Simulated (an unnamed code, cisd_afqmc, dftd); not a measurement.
System: C2H2Cl2, charge 0, singlet. C2H2Cl2 (SMILES C=C(Cl)Cl).
B3LYP-D3(BJ)/def2-TZVP minimum from the unnamed code:
```
C
C 1 1.3223
H 2 1.0798 1 120.43
H 2 1.0798 3 119.14 1 -180.00
Cl 1 1.7316 2 122.87 3 0.00
Cl 1 1.7316 2 122.87 3 -180.00
```
Charge 0, spin multiplicity 1.

Wanted: enthalpy of formation at 298 K (by atomisation, with harmonic B3LYP-D3(BJ) thermal terms and the atoms' measured values of the G2/97 table; no spin-orbit terms), in kcal/mol. Open shells are spin-unrestricted; no spin-orbit coupling. Correlated methods leave the cores frozen. Rows without X2C or -DK are non-relativistic. AFQMC/CISD: phaseless, guided by CISD from CCSD amplitudes; bars are statistical, one sigma. Outlying blocks are dropped, and bars are widened where a walk drifts. Over all cases where full CI ran beside it in this data, AFQMC minus full CI had a median of +0.1 mEh and passed +0.4 mEh in a tenth of the cases. CBS(X,Y): correlation extrapolated as X^-3, Hartree-Fock from the larger set. A bracket is a step between two methods taken in the basis named. The functionals are non-relativistic, so their misses hold any scalar relativity. Double hybrids freeze cores in their MP2 part. 'core' is core correlation in cc-pwCVTZ (1s frozen past Ne), 'X2C' scalar relativity in cc-pVTZ-DK, both at CCSD(T). For partners of very few electrons the exact lower level stands in for a higher one. The restricted determinant of C2H2Cl2 (C=C(Cl)Cl, singlet) is unstable towards broken spin symmetry in at least one set run.

Measured: 0.7 kcal/mol, 2.8 kJ/mol (CRC Handbook, as tabulated in the package chemicals); atomic spin-orbit terms, which the calculations lack, would raise the computed values.

| level | program | enthalpy of formation at 298 K (kcal/mol) | error against that value |
|---|---|---|---|
| r2SCAN-D4/def2-TZVPD | unnamed code + dftd4 | -4.7 | -5.4 |
| PBE0-D3(BJ)/def2-TZVPD | unnamed code + dftd3 | -8.5 | -9.2 |
| r2SCANh/def2-TZVPD | unnamed code | 0.9 | 0.2 |
| CAM-B3LYP-D3(BJ)/def2-TZVPD | unnamed code + dftd3 | 3.3 | 2.6 |
| B2PLYP-D3(BJ)/def2-TZVPD | unnamed code + dftd3 | 5.2 | 4.5 |
| B2PLYP-D4/def2-TZVPD | unnamed code + dftd4 | 5.8 | 5.1 |
| B2PLYP/def2-TZVPD | unnamed code | 8.1 | 7.4 |
| B2GP-PLYP-D4/def2-TZVPD | unnamed code + dftd4 | 7.6 | 6.9 |
| CCSD/cc-pV(D+d)Z | unnamed code | 54.4 | 53.7 |
| CCSD/CBS(cc-pV(T+d)Z,cc-pV(Q+d)Z) | unnamed code | 15.1 | 14.4 |
| CCSD(T)/cc-pV(Q+d)Z | unnamed code | 7.7 | 7.0 |
| CCSDT(Q)/cc-pV(D+d)Z | unnamed code | 44.6 | 43.9 |
| AFQMC/CISD/cc-pV(T+d)Z | cisd_afqmc | 16.7 ± 0.3 | 16.0 |
| CCSD(T)/CBS(cc-pV(T+d)Z,cc-pV(Q+d)Z) + [AFQMC/CISD - CCSD(T)]/cc-pV(T+d)Z + core + X2C | unnamed code + cisd_afqmc | -1.7 ± 0.3 | -2.4 |
| CCSD(T)/CBS(cc-pV(T+d)Z,cc-pV(Q+d)Z) + [CCSDT(Q) - CCSD(T)]/cc-pV(D+d)Z + core + X2C | unnamed code | -1.5 | -2.2 |
